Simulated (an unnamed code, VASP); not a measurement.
# SrTiO3 (Tausonite): VASP beside the unnamed code, part 2 of 2

One calculation is typed for both programs; each brings its own data sets and cutoff. How far apart do they land?

VASP 6.6.1 and the unnamed code.

So far: Set-up; the unnamed code: band structure, HSE06.

## 3. VASP: band structure, HSE06

Level of this step: HSE06, no spin polarisation; plane waves and PAW (Sr_sv, Ti_sv, O) (VASP).

The same cell, functional, mesh and smearing now go to VASP, with its own data sets and cutoff.

Lines of VASP's logs that name or quote its potential files are left out.

File INCAR:

```
SYSTEM = SrTiO3
PREC = Accurate
ENCUT = 520
EDIFF = 1E-06
NELM = 100
ISMEAR = 0
SIGMA = 0.02
LREAL = .FALSE.
ALGO = Normal
LHFCALC = .TRUE.
AEXX = 0.25
GGA = PE
HFSCREEN = 0.2
LASPH = .TRUE.
NBANDS = 26
PRECFOCK = Fast
LORBIT = 11
LWAVE = .FALSE.
LCHARG = .FALSE.
KPAR = 8
```

File POSCAR:

```
SrTiO3
1.0
    3.9052800000      0.0000000000      0.0000000000
    0.0000000000      3.9052800000      0.0000000000
    0.0000000000      0.0000000000      3.9052800000
Sr Ti O
1 1 3
Direct
    0.5000000000      0.5000000000      0.5000000000
    0.0000000000      0.0000000000      0.0000000000
    0.5000000000      0.0000000000      0.0000000000
    0.0000000000      0.5000000000      0.0000000000
    0.0000000000      0.0000000000      0.5000000000
```

File KPOINTS:

```
Automatic mesh
0
Gamma
4 4 4
0 0 0
```

File KPOINTS_OPT:

```
Line mode
6
Line-mode
Reciprocal
  0.00000000   0.00000000   0.00000000 GAMMA
  0.00000000   0.50000000   0.00000000 X

  0.00000000   0.50000000   0.00000000 X
  0.50000000   0.50000000   0.00000000 M

  0.50000000   0.50000000   0.00000000 M
  0.00000000   0.00000000   0.00000000 GAMMA

  0.00000000   0.00000000   0.00000000 GAMMA
  0.50000000   0.50000000   0.50000000 R

  0.50000000   0.50000000   0.50000000 R
  0.00000000   0.50000000   0.00000000 X

  0.50000000   0.50000000   0.00000000 M
  0.50000000   0.50000000   0.50000000 R
```

Potentials, in the order of the species: Sr_sv, Ti_sv and O (PBE family, release 64).

Started as:

```sh
mpirun -np 8 vasp_std
```

Numbers of over 12 decimals in the logs are rounded to 6 here.

Log:

```text
[banner, memory and clock lines left out]
running    8 mpi-ranks, on    1 nodes
 distrk:  each k-point on    1 cores,    8 groups
 distr:  one band on    1 cores,    1 groups

 POSCAR found type information on POSCAR SrTiO
 POSCAR found :  3 types and       5 ions
|                                                                             |
|           W    W    AA    RRRRR   N    N  II  N    N   GGGG   !!!           |
|           W    W   A  A   R    R  NN   N  II  NN   N  G    G  !!!           |
|           W    W  A    A  R    R  N N  N  II  N N  N  G       !!!           |
|           W WW W  AAAAAA  RRRRR   N  N N  II  N  N N  G  GGG   !            |
|           WW  WW  A    A  R   R   N   NN  II  N   NN  G    G                |
|           W    W  A    A  R    R  N    N  II  N    N   GGGG   !!!           |
|                                                                             |
|     For optimal performance we recommend to set                             |
|       NCORE = 2 up to number-of-cores-per-socket                            |
|     NCORE specifies how many cores store one orbital (NPAR=cpu/NCORE).      |
|     This setting can greatly improve the performance of VASP for DFT.       |
|     The default, NCORE=1 might be grossly inefficient on modern             |
|     multi-core architectures or massively parallel machines. Do your        |
|     Unfortunately you need to use the default for GW and RPA                |
|     calculations (for HF NCORE is supported but not extensively tested      |
|     yet).                                                                   |
|                                                                             |

 LDA part: xc-table for (Slater+PW92), standard interpolation
 found WAVECAR, reading the header
 POSCAR, INCAR and KPOINTS ok, starting setup
 FFT: planning ... GRIDC
 FFT: planning ... GRID_SOFT
 FFT: planning ... GRID
 reading WAVECAR
 the WAVECAR file was read successfully
 initial charge from wavefunction
 entering main loop
       N       E                     dE             d eps       ncg     rms          rms(c)
DAV:   1    -0.488616558972E+02   -0.48862E+02   -0.17076E+00   590   0.129E+01    0.375E+00
DAV:   2    -0.486952421753E+02    0.16641E+00   -0.41253E-01   570   0.984E+00    0.145E+00
DAV:   3    -0.487143215458E+02   -0.19079E-01   -0.72515E-02   728   0.212E+00    0.103E+00
DAV:   4    -0.487100020650E+02    0.43195E-02   -0.18708E-02   650   0.146E+00    0.625E-01
DAV:   5    -0.487106873794E+02   -0.68531E-03   -0.24743E-03   618   0.333E-01    0.388E-01
DAV:   6    -0.487104818610E+02    0.20552E-03   -0.48476E-04   710   0.238E-01    0.206E-01
DAV:   7    -0.487105021361E+02   -0.20275E-04   -0.15773E-04   602   0.945E-02    0.117E-01
DAV:   8    -0.487105022545E+02   -0.11846E-06   -0.38853E-05   714   0.733E-02    0.689E-02
DAV:   9    -0.487105065964E+02   -0.43419E-05   -0.75880E-06   638   0.241E-02    0.401E-02
DAV:  10    -0.487105079708E+02   -0.13745E-05   -0.26612E-06   536   0.138E-02    0.233E-02
DAV:  11    -0.487105090180E+02   -0.10472E-05   -0.87767E-07   316   0.771E-03    0.138E-02
DAV:  12    -0.487105095740E+02   -0.55592E-06   -0.44950E-07   300   0.560E-03
   1 F= -.48710510E+02 E0= -.48710510E+02  d E =-.691718E-64
 Start KPOINTS_OPT (optional k-point list driver)
k-point batch [1-10\36]
       N       E                     dE             ncg
DAV:   1    -0.167331607922E+03   -0.67709E+04      520
DAV:   2    -0.451216565921E+04   -0.43448E+04      538
DAV:   3    -0.514991031095E+04   -0.63774E+03      710
DAV:   4    -0.521120654786E+04   -0.61296E+02      700
DAV:   5    -0.521322229958E+04   -0.20158E+01      786
DAV:   6    -0.521329142683E+04   -0.69127E-01      756
DAV:   7    -0.521329318744E+04   -0.17606E-02      774
DAV:   8    -0.521329324525E+04   -0.57805E-04      744
DAV:   9    -0.521329324758E+04   -0.23302E-05      528
DAV:  10    -0.521329324771E+04   -0.13676E-06      440
[...]
k-point batch [31-36\36]
       N       E                     dE             ncg
DAV:   1     0.430243250743E+04   -0.93783E+04      312
DAV:   2     0.174873402536E+04   -0.25537E+04      328
DAV:   3     0.138246709230E+04   -0.36627E+03      432
DAV:   4     0.134993260812E+04   -0.32534E+02      430
DAV:   5     0.134897852199E+04   -0.95409E+00      472
DAV:   6     0.134895122666E+04   -0.27295E-01      420
DAV:   7     0.134895031982E+04   -0.90684E-03      458
DAV:   8     0.134895028673E+04   -0.33092E-04      406
DAV:   9     0.134895028547E+04   -0.12566E-05      328
DAV:  10     0.134895028540E+04   -0.77516E-07      268
```

OUTCAR, selected parts (step 3):

```text
ion  position               nearest neighbor table
   1  0.500  0.500  0.500-   3 2.76   4 2.76   5 2.76   3 2.76   4 2.76   3 2.76   5 2.76   3 2.76
                             4 2.76   5 2.76   4 2.76   5 2.76   2 3.38   2 3.38   2 3.38   2 3.38
   2  0.000  0.000  0.000-   3 1.95   4 1.95   5 1.95   5 1.95   4 1.95   3 1.95   1 3.38   1 3.38
                             1 3.38   1 3.38   1 3.38   1 3.38   1 3.38   1 3.38
   3  0.500  0.000  0.000-   2 1.95   2 1.95   1 2.76   1 2.76   1 2.76   1 2.76
   4  0.000  0.500  0.000-   2 1.95   2 1.95   1 2.76   1 2.76   1 2.76   1 2.76
   5  0.000  0.000  0.500-   2 1.95   2 1.95   1 2.76   1 2.76   1 2.76   1 2.76

  LATTYP: Found a simple cubic cell.
 ALAT       =     3.9052800000

 Subroutine GETGRP returns: Found 48 space group operations
 (whereof 48 operations were pure point group operations)

The static configuration has the point symmetry O_h .

 Found     10 irreducible k-points:

   k-points           NKPTS =     10   k-points in BZ     NKDIM =     64   number of bands    NBANDS=     26

   dimension x,y,z NGX =    30 NGY =   30 NGZ =   30
   dimension x,y,z NGXF=    60 NGYF=   60 NGZF=   60

   ENCUT  =  520.0 eV  38.22 Ry    6.18 a.u.   7.26  7.26  7.26*2*pi/ulx,y,z

   NELECT =      40.0000    total number of electrons

 k-points in reciprocal lattice and weights: Automatic mesh
   0.00000000  0.00000000  0.00000000       0.016
   0.25000000  0.00000000  0.00000000       0.094
   0.50000000  0.00000000  0.00000000       0.047
   0.25000000  0.25000000  0.00000000       0.188
   0.50000000  0.25000000  0.00000000       0.188
   0.50000000  0.50000000  0.00000000       0.047
   0.25000000  0.25000000  0.25000000       0.125
   0.50000000  0.25000000  0.25000000       0.188
   0.50000000  0.50000000  0.25000000       0.094
   0.50000000  0.50000000  0.50000000       0.016

  exchange ACFDT corr.  =         0.00000000  see jH, gK, PRB 81, 115126

 average (electrostatic) potential at core
       1 -30.1548       2 -71.7484       3 -63.1800       4 -63.1800       5 -63.1800

 E-fermi :   3.3676

 k-point     1 :       0.0000    0.0000    0.0000
  band No.  band energies     occupation
    ...
     16       1.8691      2.00000
     17       1.8691      2.00000
     18       2.7494      2.00000
     19       2.7494      2.00000
     20       2.7494      2.00000
     21       6.4424      0.00000
     22       6.4424      0.00000
     23       6.4424      0.00000
     24       8.8573      0.00000
     25       8.8573      0.00000
    ...

 k-point     2 :       0.2500    0.0000    0.0000
  band No.  band energies     occupation
    ...
     16       1.2226      2.00000
     17       1.3436      2.00000
     18       1.4289      2.00000
     19       2.4869      2.00000
     20       2.4869      2.00000
     21       6.5344      0.00000
     22       7.5725      0.00000
     23       7.5725      0.00000
     24       8.8691      0.00000
     25      10.2874      0.00000
    ...

 k-point     3 :       0.5000    0.0000    0.0000
  band No.  band energies     occupation
    ...
     16       0.6214      2.00000
     17       0.6214      2.00000
     18       1.0454      2.00000
     19       2.3311      2.00000
     20       2.3311      2.00000
     21       6.6314      0.00000
     22       8.5626      0.00000
     23       8.5626      0.00000
     24       8.8766      0.00000
     25      11.2937      0.00000
    ...

  energy-cutoff  :      520.00
  volume of cell :       59.56
      direct lattice vectors                 reciprocal lattice vectors
     3.905280000  0.000000000  0.000000000     0.256063586  0.000000000  0.000000000
     0.000000000  3.905280000  0.000000000     0.000000000  0.256063586  0.000000000
     0.000000000  0.000000000  3.905280000     0.000000000  0.000000000  0.256063586

 POSITION                                       TOTAL-FORCE (eV/Angst)
 -----------------------------------------------------------------------------------
      1.95264      1.95264      1.95264         0.000000      0.000000      0.000000
      0.00000      0.00000      0.00000         0.000000      0.000000      0.000000
      1.95264      0.00000      0.00000         0.000000      0.000000      0.000000
      0.00000      1.95264      0.00000         0.000000      0.000000      0.000000
      0.00000      0.00000      1.95264         0.000000      0.000000      0.000000
 -----------------------------------------------------------------------------------
    total drift:                                0.000008      0.000000     -0.000009

  FREE ENERGIE OF THE ION-ELECTRON SYSTEM (eV)
  ---------------------------------------------------
  free  energy   TOTEN  =       -48.7105095740 eV

  energy  without entropy=      -48.7105095740  energy(sigma->0) =      -48.71050957

 total charge
# of ion       s       p       d       tot
------------------------------------------
    1        1.997   5.843   0.174   8.014
    2        2.234   6.338   1.613  10.185
    3        1.566   3.533   0.000   5.099
    4        1.566   3.533   0.000   5.099
    5        1.566   3.533   0.000   5.099
--------------------------------------------------
tot          8.930  22.779   1.788  33.496

[... 3 further parts left out ...]
```

This run has no spin polarisation, although Ti can carry a moment.

## 4. Side by side

Known differences besides the PAW data sets themselves: exact exchange at q = 0 is treated differently, which shows on coarse meshes; VASP keeps PBE cores, the unnamed code makes them for the functional; the cutoff is 420 eV in the unnamed code and 520 eV in VASP; VASP takes a coarser grid for exact exchange (PRECFOCK = Fast). Total energies have different zeros and are not compared.

Compared:

| quantity | unnamed code | VASP | difference |
| --- | --- | --- | --- |
| gap over the path points (eV) | 3.348 | 3.312 | +0.036 |

Levels at points of the path, from each program's valence-band top (eV; 4 filled, then empty):

| k (reciprocal lattice) | unnamed code | VASP |
| --- | --- | --- |
| 0.000 0.000 0.000 | -1.27 -0.38 -0.38 -0.38 3.35 3.35 3.35 | -1.26 -0.38 -0.38 -0.38 3.31 3.31 3.31 |
| 0.000 0.300 0.000 | -2.09 -1.82 -0.69 -0.69 3.47 4.79 4.79 | -2.09 -1.82 -0.70 -0.70 3.43 4.76 4.76 |
| 0.000 0.500 0.000 | -2.50 -2.07 -0.79 -0.79 3.53 5.47 5.47 | -2.51 -2.08 -0.80 -0.80 3.50 5.43 5.43 |
| 0.300 0.500 0.000 | -1.91 -1.65 -1.61 -0.46 4.85 5.48 5.74 | -1.93 -1.66 -1.62 -0.46 4.82 5.44 5.70 |
| 0.500 0.500 0.000 | -1.95 -1.70 -1.70 -0.09 5.48 5.48 6.05 | -1.96 -1.71 -1.71 -0.09 5.45 5.45 6.01 |
| 0.200 0.200 0.000 | -1.60 -1.33 -0.91 -0.90 4.11 4.26 4.55 | -1.60 -1.33 -0.91 -0.90 4.08 4.22 4.51 |
| 0.100 0.100 0.100 | -1.16 -1.05 -0.69 -0.69 3.73 3.81 3.81 | -1.15 -1.06 -0.69 -0.69 3.70 3.77 3.77 |
| 0.400 0.400 0.400 | -3.91 -0.29 -0.29 -0.14 6.02 6.05 6.05 | -3.93 -0.30 -0.30 -0.14 5.99 6.02 6.02 |
| 0.500 0.500 0.500 | -4.03 0.00 0.00 0.00 6.29 6.29 6.29 | -4.05 0.00 0.00 0.00 6.25 6.25 6.25 |
| 0.400 0.500 0.400 | -3.90 -0.24 -0.19 -0.08 6.07 6.14 6.17 | -3.92 -0.24 -0.19 -0.08 6.03 6.11 6.13 |

Among the levels compared (up to four filled and three empty ones at each point), filled levels agree within 21 meV and empty ones within 39 meV.

## 5. Summary of results

```
difference in gap over the path points (band structure, HSE06) : 0.036 eV
```

**Reading.** The difference in gap over the path points is 0.036 eV (band structure, HSE06), within the 0.08 eV picked in this series as the mark of a large difference. How closely two codes agree says nothing of how well the functional describes the real material.

[Lines on the potential files, build, host, timing and source positions are cut from VASP's logs without a mark.]

[Logs are printed without paths, hosts, clocks, repeated set-up lines and the standing remarks that a program may print on its own settings, such as how far it seeks lower states.]

[Hosts, paths, dates, database ids (printed as entryN), source tags and the programs' standing remarks are cut or masked in the printed files.]
